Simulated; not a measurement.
H4Si2, SMILES `[SiH2]=[SiH2]` (excited triplet) (charge 0, multiplicity 3). This triplet is an excited state, 1.08 eV above the relaxed singlet at the level composite: frozen-core CCSD(T) with HF/cc-pVQZ and the correlation energy extrapolated as X^-3 from cc-pVTZ and cc-pVQZ, plus CCSDT(Q) minus CCSD(T) in cc-pVDZ // B3LYP-D3(BJ)/def2-TZVP.

Method: frozen-core fic-MRCISD+Q@CASSCF(12e,12o)/cc-pVTZ // B3LYP-D3(BJ)/def2-TZVP.

Input for the program:
```yaml
crystal:
  periodic: [false, false, false]
  atoms:
    - { symbol: Si, position_ang: [1.182275, -0.223339, -0.139456] }
    - { symbol: Si, position_ang: [-1.113217, -0.46576, 0.104865] }
    - { symbol: H, position_ang: [1.915937, -0.420339, 1.136148] }
    - { symbol: H, position_ang: [1.647578, 1.039836, -0.776708] }
    - { symbol: H, position_ang: [-1.813072, 0.610744, 0.859556] }
    - { symbol: H, position_ang: [-1.806023, -0.676721, -1.191186] }
basis:
  gaussian: { orbitals: cc-pVTZ }
correlation:
  method: fic_mrcisd_q
  active_space:
    window: { electrons: 12, orbitals: 12 }
    shells:
      - { species: H, l: s, shell: 1 }
      - { species: Si, l: p, shell: 3 }
      - { species: Si, l: s, shell: 3 }
magnetization:
  spin_polarized: false
  initial_magnetization: 2
```

Output:

```
Functional definition: HF
1572 factors; integrals over basis functions are off by at most 2.1e-7 eV
mean field evaluation 1: about -15784.9529 eV, gradient 1.1e1 eV
mean field evaluation 2: about -15784.9584 eV, gradient 1.1e1 eV
mean field evaluation 4: about -15786.2657 eV, gradient 9.6e-1 eV
mean field evaluation 8: about -15786.2812 eV, gradient 3.1e-4 eV
mean field -15786.28117601 eV, -580.1351328927 hartree, gradient 9.3e-6 eV, S^2 2.000000; 0 other end points of the search recorded, 0 dependent functions left out
reference -15786.28117601 eV, -580.1351328927 hartree; 17, 15 occupied and 107, 109 virtual orbitals, 1572 factors
state -15788.20833865 eV, -580.2059548134 hartree
contracted CI cycle   1: correlation 0.00000000 eV, 0.0000000000 hartree, residual 1.85e1 eV
contracted CI cycle   2: correlation -4.60729711 eV, -0.1693150459 hartree, residual 4.11e0 eV
contracted CI cycle   3: correlation -4.84236357 eV, -0.1779535790 hartree, residual 1.01e0 eV
contracted CI cycle   4: correlation -4.85531693 eV, -0.1784296061 hartree, residual 2.48e-1 eV
contracted CI cycle   5: correlation -4.85608235 eV, -0.1784577349 hartree, residual 6.53e-2 eV
contracted CI cycle   6: correlation -4.85613336 eV, -0.1784596095 hartree, residual 1.68e-2 eV
contracted CI cycle   7: correlation -4.85613683 eV, -0.1784597368 hartree, residual 4.64e-3 eV
contracted CI cycle   8: correlation -4.85613708 eV, -0.1784597462 hartree, residual 1.25e-3 eV
state -15788.20833865 eV, -580.2059548134 hartree; corrected -15793.52379515 eV, -580.4012942367 hartree
Total energy: -15793.52379515 eV, -580.4012942367 hartree
Checks for a lower state left out: starts, orbital_swaps
```
